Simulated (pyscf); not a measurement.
Thermochemistry of product channels of F–C≡C–F + Cl atom (Cl•) on the doublet surface, in eV, from CCSD(T)/def2-TZVPP + ΔMP2(QZVPP) energies (ideal gas, 1 atm, RRHO with modes under 100 cm⁻¹ raised to 100, one conformer, R ln 2 for rigid chiral ones). Single points on ωB97X-D3(BJ)/def2-SVP structures (PySCF, gas phase). MP2 and CC: frozen core, UHF for open shells. ΔMP2 is the change of the MP2 total energy from the triple- to the quadruple-zeta basis.

| products | ΔE | ΔH(298 K) | ΔG(298 K) | ΔG(600 K) |
|---|---|---|---|---|
| F atom (F•) + F–C≡C–Cl | +0.75 | +0.73 | +0.71 | +0.69 |
| F–C(F)=C•–Cl | -2.26 | -2.24 | -1.94 | -1.62 |

These are energies of the channels, which say nothing of barriers. The CCSD(T) − MP2 part came from the unnamed code, without density fitting, on the same reference. A UHF reference is spin-contaminated (<S²> up to 0.95), which harms MP2 most. Left out: orbital degeneracy and the spin-orbit lowering of Cl, F.
